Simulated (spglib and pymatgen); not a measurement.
Space group P4/mbm (No. 127); a = b = 7.2733 Å, c = 4.1463 Å, α = β = γ = 90.00°

```
atom  site  symmetry       x       y       z
----  ----  --------  ------  ------  ------
Pr      4g      m.2m  0.1830  0.3170  0.0000
B       8j       m..  0.1732  0.0388  0.5000
B       4e       4..  0.0000  0.0000  0.2056
B       4h      m.2m  0.4115  0.0885  0.5000
```

All Pr atoms are moved by 0.15 Å along [010], the rest is kept.

Task: Which space group has the crystal after this change?

Result: Orthorhombic, point group mm2 (order 4, from 16), Pearson symbol oP20. Sites in one of the equivalent settings:

Space group Pmc2₁ (No. 26); a = 4.146 Å, b = c = 7.273 Å, α = β = γ = 90.00°

| atom | site | symmetry | x | y | z |
|---|---|---|---|---|---|
| Pr | 2a | m.. | 0.0000 | 0.4330 | 0.2036 |
| Pr | 2a | m.. | 0.0000 | 0.0670 | 0.8377 |
| B | 2b | m.. | 0.5000 | 0.2112 | 0.3268 |
| B | 2b | m.. | 0.5000 | 0.7112 | 0.1732 |
| B | 2b | m.. | 0.5000 | 0.4232 | 0.4612 |
| B | 2b | m.. | 0.5000 | 0.0768 | 0.5388 |
| B | 4c | 1 | 0.2056 | 0.2500 | 0.5000 |
| B | 2b | m.. | 0.5000 | 0.1615 | 0.0885 |
| B | 2b | m.. | 0.5000 | 0.6615 | 0.4115 |

Coordinates from mp-12569 of the Materials Project (computed, not measured). Worked out with spglib and pymatgen to 0.01 Å.
